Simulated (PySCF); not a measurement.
The same groups moved round the core (n-butane boryl). Isolated molecules, 0 K electronic values unless said otherwise. One relaxed conformer stands for each flexible species; it need not be the lowest. Strings in code marks are SMILES.

Quantity: electronic energy of isomers of C4H11B relative to `BCCCC`, in kJ/mol.

Level 1: TPSSh-D3(BJ)/def2-TZVP // CAM-B3LYP-D3(BJ)/def2-TZVP (PySCF)
Level 2: B3LYP/6-311+G** // CAM-B3LYP-D3(BJ)/def2-TZVP (PySCF)
Level 3: M06-2X/6-31G* // CAM-B3LYP-D3(BJ)/def2-TZVP (PySCF)
Level 4: PBE/6-31G* // CAM-B3LYP-D3(BJ)/def2-TZVP (PySCF)

```
species         level 2  level 3  level 4
--------------  -------  -------  -------
`B[C@@H](C)CC`    10.22     4.60     7.48
```

**Question.** What does level 1 give for each?

**Answer.** 
- `B[C@@H](C)CC`: 5.65
